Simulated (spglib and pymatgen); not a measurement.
Tb$_{4}$MgNi structure problem

The cell below is in an arbitrary setting: basis, origin, orientation and order of atoms are not standard.

```cif
data_Mg4Ni4Tb16
_chemical_formula_sum 'Mg4 Ni4 Tb16'
_space_group_name_H-M_alt 'P 1'
_space_group_IT_number 1
_cell_length_a 9.63019
_cell_length_b 16.67998
_cell_length_c 9.63019
_cell_angle_alpha 73.221
_cell_angle_beta 120.000
_cell_angle_gamma 150.000
loop_
_space_group_symop_operation_xyz
  'x, y, z'
loop_
_atom_site_label
_atom_site_type_symbol
_atom_site_fract_x
_atom_site_fract_y
_atom_site_fract_z
_atom_site_occupancy
Mg1 Mg 0.80413 0.10299 0.66230 1
Mg2 Mg 0.48741 0.10299 0.66230 1
Mg3 Mg 0.12085 0.41971 0.66230 1
Mg4 Mg 0.48741 0.10299 0.34558 1
Ni1 Ni 0.79937 0.54031 0.65754 1
Ni2 Ni 0.36681 0.54031 0.22498 1
Ni3 Ni 0.79937 0.54031 0.22498 1
Ni4 Ni 0.93425 0.10775 0.22498 1
Tb1 Tb 0.53133 0.11763 0.01858 1
Tb2 Tb 0.95465 0.71999 0.42906 1
Tb3 Tb 0.41857 0.74671 0.64766 1
Tb4 Tb 0.78949 0.74671 0.01858 1
Tb5 Tb 0.03704 0.49426 0.27103 1
Tb6 Tb 0.41286 0.87008 0.27103 1
Tb7 Tb 0.78868 0.87008 0.27103 1
Tb8 Tb 0.66122 0.49426 0.89521 1
Tb9 Tb 0.78949 0.74671 0.64766 1
Tb10 Tb 0.57089 0.33623 0.42906 1
Tb11 Tb 0.41286 0.87008 0.89521 1
Tb12 Tb 0.03704 0.49426 0.89521 1
Tb13 Tb 0.16041 0.11763 0.64766 1
Tb14 Tb 0.18713 0.33623 0.42906 1
Tb15 Tb 0.16041 0.11763 0.01858 1
Tb16 Tb 0.18713 0.33623 0.04530 1
```

Determine the space group and list the independent atoms.

Cubic, point group -43m, Pearson symbol cF96; the primitive cell holds 24 atoms. Sites, in one of the equivalent choices of origin:

Space group F-43m (No. 216); a = b = c = 13.619 Å, α = β = γ = 90.00°

```csv
atom,site,symmetry,x,y,z
Tb,24f,2.mm,0.0000,0.0000,0.3145
Tb,24g,2.mm,0.0621,0.2500,0.2500
Tb,16e,.3m,0.9041,0.9041,0.9041
Mg,16e,.3m,0.6708,0.6708,0.6708
Ni,16e,.3m,0.1081,0.1081,0.1081
```

The structure is the DFT-relaxed one (GGA, GGA+U or r2SCAN) of Materials Project entry mp-1208458. Analysis: spglib and pymatgen, 0.01 Å.
